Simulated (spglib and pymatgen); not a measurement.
## ZrGeSb in P4/nmm

Space group P4/nmm, origin choice 1 (No. 129); a = 3.8216 Å, b = 3.8216 Å, c = 8.7151 Å, α = 90.00°, β = 90.00°, γ = 90.00°

```
atom  site  symmetry       x       y       z
----  ----  --------  ------  ------  ------
Zr      2c       4mm  0.5000  0.0000  0.2494
Ge      2a      -4m2  0.0000  0.0000  0.0000
Sb      2c       4mm  0.0000  0.5000  0.3883
```

Question: What layers does a cut along (100) meet, and what is the surface unit cell?

Answer: Surface mesh 3.822 Å × 8.715 Å, angle 90.0°, area 33.31 Å². The stacking repeats (up to a lateral shift) every 3.822 Å. Layers (atoms within 0.1 Å grouped), per mesh:

```csv
layer,height (Å),atoms,gap to next (Å)
1,0.00,Ge Sb Zr,1.91
2,1.91,Ge Sb Zr,1.91
```

Structure: Materials Project mp-9463, relaxed with DFT. Analysis: spglib and pymatgen, 0.01 Å.
